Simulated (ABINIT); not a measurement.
ABINIT 10.0.3, DFT, PBE, plane waves, JTH v2.0 PBE PAW: KF, atoms displaced (from the phase in space group 225, mp-463), 2 atoms. Basis and mesh were picked for this test and aren't claimed converged.

```json
{
  "cell": "3.75, 3.75, 3.75 Å; 60, 60, 60°",
  "distance_to_the_nearest_atom": "2.59 to 2.59 Å",
  "task": "scf",
  "ecut": "17.5 Ha",
  "pawecutdg": "35 Ha",
  "nband": "16",
  "k mesh (ngkpt)": "6×6×6",
  "shiftk": "0×0×0",
  "nstep": "100",
  "tolvrs": "1e-09",
  "occopt": "1",
  "prtwf": "0",
  "prtden": "0",
  "paral_kgb": "1",
  "ranks over k-points and spins (np_spkpt)": "2",
  "ranks over bands (npband)": "1",
  "ranks over FFT planes (npfft)": "1",
  "bands a rank in one block (bandpp)": "16",
  "wfoptalg": "114",
  "nline": "4 (default)",
  "dielng": "1.07748 (default)",
  "kptopt": "1 (default)",
  "k-points after symmetry": "112",
  "bands": "16",
  "symmetry_operations": "1"
}
```

Settings of this run: diemac = 12, iscf = 17, iprcel = 0, diemix = 0.2, npulayit = 7; 2 ranks.

```tsv
iteration	deltaE (Ha)	residm	nres2
1	-5.307E+01	2.003E-04	1.330E+01
2	2.829E-02	1.858E-05	4.141E+00
3	1.462E-02	1.835E-05	9.776E-01
4	1.724E-03	9.654E-06	2.901E-01
5	-1.342E-03	1.646E-05	7.048E-01
6	1.560E-03	7.918E-06	7.365E-02
7	8.342E-05	2.159E-06	3.970E-02
8	1.140E-04	3.636E-06	3.711E-05
9	-1.330E-06	1.113E-06	1.269E-05
10	-7.117E-07	3.281E-06	1.169E-05
11	-3.334E-07	8.545E-07	3.713E-06
12	-2.228E-07	3.454E-06	2.323E-06
13	-1.424E-07	4.017E-07	1.484E-06
14	-9.082E-08	4.425E-07	9.536E-07
15	-5.802E-08	6.511E-07	6.140E-07
16	-3.714E-08	2.883E-07	3.912E-07
17	-2.399E-08	8.089E-07	2.527E-07
18	-1.511E-08	7.006E-08	1.618E-07
19	-1.010E-08	3.856E-07	1.040E-07
20	-6.484E-09	1.106E-07	6.679E-08
21	-4.035E-09	6.636E-07	4.289E-08
22	-2.617E-09	1.442E-07	2.778E-08
23	-1.690E-09	2.118E-07	1.766E-08
24	-1.030E-09	9.263E-08	1.106E-08
25	-6.578E-10	5.088E-08	7.129E-09
26	-4.198E-10	1.706E-07	4.569E-09
27	-2.871E-10	5.987E-08	2.895E-09
28	-1.793E-10	5.664E-08	1.859E-09
29	-1.248E-10	2.406E-08	1.182E-09
30	-7.748E-11	4.110E-08	7.560E-10
```

It converged after 30 SCF iterations.

### Question
Which change of one setting makes this cycle converge in far fewer steps?

### Answer
Several could match; the one computed here: diemix = 0.7 (default) (10 SCF iterations) or diemix = 1 (10 SCF iterations), all else kept. The first change moves the result by: energy under 0.001 meV/atom, forces (largest component) under 0.001 meV/Å, pressure under 0.001 GPa. Counts are of single runs.
